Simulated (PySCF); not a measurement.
Gas-phase reaction: 3 InBr + 3 BrCl ⇌ InCl3 + 2 InBr3

Computed with PySCF (xtb for GFN2) and rigid-rotor harmonic-oscillator thermochemistry at 1 bar. † marks an energy on the PBE0/def2-TZVP geometry and frequencies; other levels use their own. CCSD(T) freezes the core. All species are closed-shell singlets. In: scalar-relativistic def2 core potential, no spin-orbit coupling. Br: all electrons, no relativistic terms. CCSD(T) isn't extrapolated to the basis-set limit.

```
level                ΔH°(298 K), kJ
-------------------  --------------
CCSD(T)/def2-SVP†              -905
CCSD(T)/def2-TZVPP†               …
GFN2-xTB                       -487
HF/def2-TZVP†                  -907
M06-2X/def2-TZVP†                 …
PBE/def2-TZVP†                    …
r2SCAN/def2-TZVP†              -860
ωB97M-V/def2-TZVP†             -846
ωB97X-V/def2-TZVP†                …
```

Task: What belongs in the gaps?

Result: 
- CCSD(T)/def2-TZVPP†, ΔH°(298 K), kJ: -853
- M06-2X/def2-TZVP†, ΔH°(298 K), kJ: -884
- PBE/def2-TZVP†, ΔH°(298 K), kJ: -732
- ωB97X-V/def2-TZVP†, ΔH°(298 K), kJ: -877
